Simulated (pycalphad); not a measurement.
CALPHAD calculation (pycalphad, COST 507 light-alloy database (1999)), 1 atm. These are 1990s assessments: newer ones move some temperatures and phases. Amounts are mole fractions of atoms. Kinetics are ignored, which matters at the lower temperatures.

Give the equilibrium state of Al-2.81Mg-0.78Cu (at.%) at 387 °C.

FCC_A1, fraction 0.984, with 2.5 Mg, 0.39 Cu at.%; SPHASE, fraction 0.016, with 25.0 Mg, 25.0 Cu at.%.

Give the equilibrium state of Al-2.81Mg-0.78Cu (at.%) at 187 °C.

FCC_A1, fraction 0.949, with 1.1 Mg, 0.01 Cu at.%; TAU, fraction 0.034, with 39.2 Mg, 10.5 Cu at.%; SPHASE, fraction 0.017, with 25.0 Mg, 25.0 Cu at.%.

Database names, with the compositions (at.%) that they take in these runs: SPHASE: Al 50 Mg 25 Cu 25; TAU: Al 50 Mg 39 Cu 10. FCC_A1 is fcc.
